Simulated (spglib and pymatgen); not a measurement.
Space group Fm-3m (No. 225); a = b = c = 8.0846 Å, α = β = γ = 90.00°

| atom | site | symmetry | x | y | z |
|---|---|---|---|---|---|
| Sr | 8c | -43m | 0.2500 | 0.2500 | 0.2500 |
| V | 4a | m-3m | 0.0000 | 0.0000 | 0.0000 |
| W | 4b | m-3m | 0.5000 | 0.5000 | 0.5000 |
| O | 24e | 4m.m | 0.0000 | 0.0000 | 0.2585 |

Question: Which lines does a powder of this crystal give with Cu Kα radiation (λ = 1.54184 Å)?

Answer: Simulated powder pattern, Cu Kα, λ = 1.54184 Å (kinematic, ideal powder, no thermal factors, no anomalous dispersion; the 30 strongest lines at most, above 1 %, up to 2θ = 90°):

```tsv
2θ (°)	I/Imax (%)	hkl
19.01	29	(111)
21.99	7.3	(200)
31.29	100	(220)
36.87	16	(311)
44.84	33	(400)
49.12	6.8	(331)
50.48	2.9	(420)
55.70	40	(422)
59.40	6.4	(511)+(333)
65.29	20	(440)
68.68	6.4	(531)
69.80	1.3	(442)+(600)
74.18	18	(620)
77.41	2.2	(533)
82.70	6.7	(444)
85.84	3.8	(551)+(711)
```

Coordinates from mp-1519311 of the Materials Project (computed, not measured). Worked out with spglib and pymatgen to 0.01 Å.
